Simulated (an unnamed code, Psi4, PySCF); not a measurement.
diethyl selenide (C4H10Se), singlet, at a GFN2-xTB geometry. Base run: PySCF with CAMB3LYP/STO-3G.

Input for PySCF:
```python
from pyscf import gto, scf, dft

mol = gto.Mole()
mol.atom = '''
    C     2.62892039    0.23995088   -0.51478422
    C     1.16401912    0.57806850   -0.70732806
    Se    0.02879009   -0.45852966    0.54022977
    C    -1.64661099    0.55551763    0.29044847
    C    -2.27190143    0.36080923   -1.07626607
    H     2.94412614    0.47055598    0.50108124
    H     2.80360625   -0.81927688   -0.69543420
    H     3.23817379    0.81636807   -1.20901691
    H     0.96930729    1.63217152   -0.50031535
    H     0.83921483    0.34076194   -1.72181483
    H    -1.40987483    1.60456133    0.47919061
    H    -2.30937647    0.19595360    1.07908233
    H    -2.46853572   -0.69337127   -1.25921341
    H    -1.61788681    0.73245917   -1.86215767
    H    -3.21417997    0.90374736   -1.13163449
'''
mol.basis = 'sto-3g'
mol.verbose = 4
mol.build()

mf = dft.RKS(mol)
mf.xc = 'camb3lyp'
mf.kernel()
```

The same geometry, method and basis name were run in the unnamed code and Psi4 and PySCF, at each program's defaults and at the settings that a row names. The base is PySCF at its defaults. Differences at the defaults can come from grids, fitting, cores and function types together.

```tsv
code and settings	ΔE vs base (mEh)	basis functions	E (Eh)	SCF cycles	dipole (D)
PySCF, defaults (exact integrals, its default grid, spherical functions)	0.000	48	-2531.40569	8	1.52
Psi4, defaults (density fitting with its default set, its default grid, spherical functions)	-2.486	48	-2531.40818	7	1.52
unnamed code, defaults (factorised integrals, its default grid, spherical functions)	0.009	48	-2531.40569	-	-
PySCF, density fitting with def2-universal-jkfit	-2.521	48	-2531.40822	8	1.52
PySCF, fine grid	0.005	48	-2531.40569	8	1.52
Psi4, exact integrals, spherical functions, fine grid	0.004	48	-2531.40569	10	1.52
unnamed code, high accuracy	0.005	48	-2531.40569	-	-
```
